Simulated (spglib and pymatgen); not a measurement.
# LaMgCu2: one structure

An unreduced description of a crystal follows.

```
LaMgCu2
1.0
    3.47093     2.57838     9.30140
    3.79006     0.04376    -2.54759
    3.97171     5.70094     6.00663
Cu La Mg
4 2 2
Direct
  0.06444   0.60742   0.73467
  0.06444   0.60742   0.36155
  0.39777   0.27409   0.90134
  0.39777   0.27409   0.52822
  0.06444   0.60742   0.04811
  0.39777   0.27409   0.21478
  0.73110   0.94076   0.13145
  0.73110   0.94076   0.63145
```

**Question.** Reduce this cell to its standard setting and name the space group.

**Answer.** Hexagonal, point group 6/mmm, Pearson symbol hP8; the primitive cell holds 8 atoms. Sites, in one of the equivalent choices of origin:

Space group P6₃/mmc (No. 194); a = 4.5669 Å, b = 4.5669 Å, c = 9.1845 Å, α = 90.00°, β = 90.00°, γ = 120.00°

```tsv
atom	site	symmetry	x	y	z
La	2c	-6m2	0.3333	0.6667	0.2500
Mg	2a	-3m.	0.0000	0.0000	0.0000
Cu	4f	3m.	0.6667	0.3333	0.0634
```

Coordinates from mp-12947 of the Materials Project (computed, not measured). Worked out with spglib and pymatgen to 0.01 Å.
